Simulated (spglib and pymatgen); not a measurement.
Space group Ibam (No. 72); a = 10.222 Å, b = 11.953 Å, c = 6.110 Å, α = β = γ = 90.00°

```json
[
 {"atom": "Pr", "site": "8j", "symmetry": "..m", "x": "0.2711", "y": "0.1320", "z": "0.0000"},
 {"atom": "Ge", "site": "4b", "symmetry": "222", "x": "0.0000", "y": "0.5000", "z": "0.2500"},
 {"atom": "Ge", "site": "8g", "symmetry": ".2.", "x": "0.0000", "y": "0.2259", "z": "0.2500"},
 {"atom": "Ge", "site": "8j", "symmetry": "..m", "x": "0.3417", "y": "0.3992", "z": "0.0000"},
 {"atom": "Ir", "site": "4a", "symmetry": "222", "x": "0.0000", "y": "0.0000", "z": "0.2500"},
 {"atom": "Ir", "site": "8j", "symmetry": "..m", "x": "0.1100", "y": "0.3592", "z": "0.0000"}
]
```

Problem. Generate every atomic position in the conventional cell.

Solution. 40 atoms, in fractional coordinates:

| atom | x | y | z |
|---|---|---|---|
| Pr | 0.2289 | 0.3680 | 0.5000 |
| Pr | 0.2289 | 0.6320 | 0.0000 |
| Pr | 0.2711 | 0.1320 | 0.0000 |
| Pr | 0.2711 | 0.8680 | 0.5000 |
| Pr | 0.7289 | 0.1320 | 0.5000 |
| Pr | 0.7289 | 0.8680 | 0.0000 |
| Pr | 0.7711 | 0.3680 | 0.0000 |
| Pr | 0.7711 | 0.6320 | 0.5000 |
| Ge | 0.0000 | 0.5000 | 0.2500 |
| Ge | 0.0000 | 0.5000 | 0.7500 |
| Ge | 0.5000 | 0.0000 | 0.2500 |
| Ge | 0.5000 | 0.0000 | 0.7500 |
| Ge | 0.0000 | 0.2259 | 0.2500 |
| Ge | 0.0000 | 0.2259 | 0.7500 |
| Ge | 0.0000 | 0.7741 | 0.2500 |
| Ge | 0.0000 | 0.7741 | 0.7500 |
| Ge | 0.5000 | 0.2741 | 0.2500 |
| Ge | 0.5000 | 0.2741 | 0.7500 |
| Ge | 0.5000 | 0.7259 | 0.2500 |
| Ge | 0.5000 | 0.7259 | 0.7500 |
| Ge | 0.1583 | 0.1008 | 0.5000 |
| Ge | 0.1583 | 0.8992 | 0.0000 |
| Ge | 0.3417 | 0.3992 | 0.0000 |
| Ge | 0.3417 | 0.6008 | 0.5000 |
| Ge | 0.6583 | 0.3992 | 0.5000 |
| Ge | 0.6583 | 0.6008 | 0.0000 |
| Ge | 0.8417 | 0.1008 | 0.0000 |
| Ge | 0.8417 | 0.8992 | 0.5000 |
| Ir | 0.0000 | 0.0000 | 0.2500 |
| Ir | 0.0000 | 0.0000 | 0.7500 |
| Ir | 0.5000 | 0.5000 | 0.2500 |
| Ir | 0.5000 | 0.5000 | 0.7500 |
| Ir | 0.1100 | 0.3592 | 0.0000 |
| Ir | 0.1100 | 0.6408 | 0.5000 |
| Ir | 0.3900 | 0.1408 | 0.5000 |
| Ir | 0.3900 | 0.8592 | 0.0000 |
| Ir | 0.6100 | 0.1408 | 0.0000 |
| Ir | 0.6100 | 0.8592 | 0.5000 |
| Ir | 0.8900 | 0.3592 | 0.5000 |
| Ir | 0.8900 | 0.6408 | 0.0000 |

Structure: Materials Project mp-1188518, relaxed with DFT. (spglib and pymatgen; tolerance 0.01 Å.)
